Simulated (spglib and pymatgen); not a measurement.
## CsGaH$_{4}$ in P4₂/nmc

Space group P4₂/nmc, origin choice 1 (No. 137); a = b = 5.565 Å, c = 7.774 Å, α = β = γ = 90.00°

```
atom  site  symmetry       x       y       z
----  ----  --------  ------  ------  ------
Cs      2b      -4m2  0.0000  0.0000  0.5000
Ga      2a      -4m2  0.0000  0.0000  0.0000
H       8g       .m.  0.2334  0.0000  0.1178
```

All Ga atoms are moved by 0.15 Å along [010], the rest is kept.

Q: What space group results, and how do the sites split?

A: Orthorhombic, point group mm2 (order 4, from 16), Pearson symbol oP12. Geometry alone; nothing is said of energy. Sites in one of the equivalent settings:

Space group Pmn2₁ (No. 31); a = c = 5.5646 Å, b = 7.7742 Å, α = β = γ = 90.00°

```csv
atom,site,symmetry,x,y,z
Cs,2a,m..,0.0000,0.2500,0.0000
Ga,2a,m..,0.0000,0.7500,0.0270
H,2a,m..,0.5000,0.1322,0.2666
H,4b,1,0.2334,0.6322,0.0000
H,2a,m..,0.0000,0.8678,0.2334
```

Coordinates from mp-984550 of the Materials Project (computed, not measured). Analysis: spglib and pymatgen, 0.01 Å.
